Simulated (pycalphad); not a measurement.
Source of the numbers: pycalphad with the COST 507 light-alloy database (1999); pressure 1 atm. The database dates from 1999; later assessments differ in places, in temperatures and in the compounds included. Diffusion is slow at the low end, where real alloys seldom reach equilibrium.

Molar enthalpy of Mn-16.5Fe (at.%) in equilibrium (SER reference):

| T (K) | H (kJ/mol) | phases |
|---|---|---|
| 2050 | 86.94 | liquid |
| 1950 | 82.17 | liquid |
| 1850 | 77.41 | liquid |
| 1750 | 72.65 | liquid |
| 1650 | 67.93 | liquid |
| 1600 | 65.58 | liquid |
| 1550 | 63.24 | liquid |
| 1500 | 45.68 | fcc |
| 1450 | 43.62 | fcc |
| 1350 | 38.03 | β-Mn |
| 1250 | 34.10 | β-Mn |
| 1150 | 30.30 | β-Mn |
| 1050 | 26.60 | β-Mn |
| 950 | 21.46 | α-Mn |
| 850 | 17.89 | α-Mn |
| 750 | 14.46 | α-Mn |
| 650 | 11.18 | α-Mn |
| 550 | 8.05 | α-Mn |

Cooling from 1550 K to 1500 K, across the freezing range, releases 17.6 kJ/mol, or 319 J/g. The slope is 47 J/(mol K) in the liquid and 41 J/(mol K) just below the solidus, where it includes any heat of precipitation. Liquidus 1512 K, solidus 1510 K. Changes were sought between steps of 50 K, so a narrower field can be missed.
